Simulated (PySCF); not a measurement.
Gas-phase reaction: SnHCl₃ ⇌ SnHCl + 2 Cl

Energies from PySCF (xtb for GFN2), thermal terms from the rigid-rotor harmonic-oscillator model, ideal gas at 1 bar. † marks an energy on the PBE0/def2-TZVP geometry and frequencies; other levels use their own. MP2 freezes the core. Open shells (unrestricted): Cl (multiplicity 2); the rest are closed-shell singlets. GFN2 has no spin-polarisation term. Spin-orbit splitting is ignored; it lowers the true energy and changes the entropy of Cl. Sn: scalar-relativistic def2 core potential, no spin-orbit coupling. SnHCl₃, SnHCl: computed as isolated molecules; such fragments, hydroxides, amides, oligomers or adducts are transient or little studied in the gas. MP2 isn't extrapolated to the basis-set limit.

| level | ΔH°(298 K), kJ |
|---|---|
| GFN2-xTB | 443 |
| M06-2X/def2-TZVP† | 628 |
| MP2/def2-SVP† | 590 |
| PBE0/def2-QZVP† | ? |
| PBE0/def2-SVP† | ? |
| LDA/def2-TZVP† | 707 |
| ωB97M-V/def2-TZVP† | ? |

Problem. What belongs in the gaps?

Solution. 
- PBE0/def2-QZVP†, ΔH°(298 K), kJ: 604
- PBE0/def2-SVP†, ΔH°(298 K), kJ: 592
- ωB97M-V/def2-TZVP†, ΔH°(298 K), kJ: 614
